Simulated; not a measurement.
# Quick settings and what they miss: Cs2AgBiF6 (P1, 10 atoms in the cell)

Self-consistent single point.

```xyz
10
Lattice="0.0000 4.6741 4.6741 4.6741 0.0000 4.6741 4.6741 4.6741 0.0000" Properties=species:S:1:pos:R:3 pbc="T T T"
Cs     6.9925     6.9882     7.0501
Cs     2.3816     2.3321     2.3367
Ag     4.7172     4.7113     4.6399
Bi    -0.0620    -0.0285    -0.0098
F      2.2609     4.6887     4.6754
F      7.0575     4.6823     4.6926
F      4.7315     2.2641     4.7137
F      4.6314     7.0793     4.6078
F      4.6671     4.6110     2.3099
F      4.6891     4.7382     7.0504
```

Method: PBEsol, default PAW files made with PBE (plane waves).

Base settings: basis.ecutwfc = 420 eV; kpoints.mp_grid.grid = 4 4 4; kpoints.mp_grid.shift = 0.5 0.5 0.5; hamiltonian.xc = pbesol; hamiltonian.pseudopotentials = {kind: paw} (the program's default PAW files); scf.occupations.method = fixed.

Tight run (finer mesh or higher cutoff; not a proven limit): basis.ecutwfc: 420 eV → 590 eV; kpoints.mp_grid.grid: 4 4 4 → 6 6 6; scf.convergence.dr2_threshold: default (1e-07 eV) → 1e-09 eV. It gave top of the valence band (on the code's own zero) 5.93 eV; gap on the k-point mesh 2.52 eV; pressure -0.90 GPa; largest force (vector length) 0.928 eV/Å.

Quick runs, as changes from the base:
- A: the base itself
- B: basis.ecutwfc: 420 eV → 250 eV; kpoints.mp_grid.grid: 4 4 4 → 6 6 6; hamiltonian.xc: pbesol → lda; scf.convergence.dr2_threshold: default (1e-07 eV) → 0.001 eV [LDA (PW92)]
- C: basis.ecutwfc: 420 eV → 210 eV; kpoints.mp_grid.grid: 4 4 4 → 2 2 2; scf.occupations.method: fixed → fermi_dirac; scf.occupations.width: default → 0.136 eV
- D: basis.ecutwfc: 420 eV → 250 eV; kpoints.mp_grid.grid: 4 4 4 → 3 3 3; scf.occupations.method: fixed → fermi_dirac; scf.occupations.width: default → 0.2 eV; scf.convergence.dr2_threshold: default (1e-07 eV) → 0.001 eV
- E: basis.ecutwfc: 420 eV → 250 eV; kpoints.mp_grid.grid: 4 4 4 → 1 1 1
- F: basis.ecutwfc: 420 eV → 295 eV

Dashes: energy of B, another energy zero.

Gaps are read on each run's own mesh, which may miss the band edges.

† marks runs with another functional, U, potentials or spin treatment: their distance from the tight run is not a convergence error alone.

The count of work is k-points × plane waves × bands × iterations; it is no time. 

Pressures in the table are the program's without its Pulay estimate, at a fixed set of plane waves; the tight run's value above holds the estimate.

The starting cell comes from a database of computed structures (which also holds hypothetical and non-ambient phases and stackings), without a prior relaxation at this level. Its atoms were displaced at random from the sites of space group no. 225. Spin-orbit coupling is off. The shifted mesh does not hold Γ, so a gap read on it misses any band edge there.

| run | energy less tight (meV/atom) | pressure less tight (GPa) | largest miss in a force vector (eV/Å) | gap on the mesh less tight (eV) | count of work / tight |
|---|---|---|---|---|---|
| A | 3.8 | -0.38 | 0.002 | 0.083 | 0.13 |
| B† | – | -82.67 | 0.181 | -0.003 | 0.15 |
| C | 6264.8 | -195.86 | 0.714 | 1.019 | 0.0073 |
| D | 1973.7 | -76.85 | 0.142 | 0.205 | 0.021 |
| E | 1877.5 | -74.36 | 0.309 | 1.038 | 0.0021 |
| F | 496.4 | -24.71 | 0.053 | 0.092 | 0.078 |

Among the runs at the tight run's level, the energy misses run from 3.8 to 6264.8 meV/atom.

Keys are those of the program.
